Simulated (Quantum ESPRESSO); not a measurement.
# Electric field gradients in Cs₃TlBr₆

```yaml
crystal:
  lattice:
    - [0.00000, 6.18515, 6.18515]
    - [6.18515, 0.00000, 6.18515]
    - [6.18515, 6.18515, 0.00000]
  atoms:
    - { symbol: Cs, position: [0.75000, 0.75000, 0.75000] }
    - { symbol: Cs, position: [0.25000, 0.25000, 0.25000] }
    - { symbol: Cs, position: [0.50000, 0.50000, 0.50000] }
    - { symbol: Tl, position: [0.00000, 0.00000, 0.00000] }
    - { symbol: Br, position: [0.77484, 0.22516, 0.22516] }
    - { symbol: Br, position: [0.22516, 0.77484, 0.77484] }
    - { symbol: Br, position: [0.22516, 0.77484, 0.22516] }
    - { symbol: Br, position: [0.77484, 0.22516, 0.77484] }
    - { symbol: Br, position: [0.22516, 0.22516, 0.77484] }
    - { symbol: Br, position: [0.77484, 0.77484, 0.22516] }
```
Geometry: a computed entry of the Materials Project; it was not checked against measured cells. It is Cs3TlBr6 in Fm-3m; whether this form has been observed was not checked. Stability against distortions was not tested.

Computed: field gradients by the PAW reconstruction of the field gradient on a scalar-relativistic PBE ground state (a modified build of Quantum ESPRESSO, JTH datasets), 20 Ha, k-mesh 3×3×3 through Γ.

```tsv
site	site symmetry	Vzz (a.u.)	η_Q	∣C_Q∣ (MHz)
Cs1 (atoms 1, 2)	-43m	0	–	0 (¹³³Cs)
Cs2 (atom 3)	m-3m	0	–	0 (¹³³Cs)
Tl (atom 4)	m-3m	0	–	–
Br (atoms 5, 6, 7, 8, 9, 10)	4mm	2.842	0.00	209 (⁷⁹Br)
```

Quadrupole moments taken as inputs (sizes, barn, from the tables of PySCF and pymatgen): ¹³³Cs 0.00343, ⁷⁹Br 0.313.

Convention: |Vzz| is the largest principal value, η_Q = (Vxx − Vyy)/Vzz, |C_Q| = |eQVzz/h|. Cores are frozen. Against all-electron runs on small test molecules, this scheme's |Vzz| missed by −5 % on Br. The structure is static (0 K, no zero-point motion).
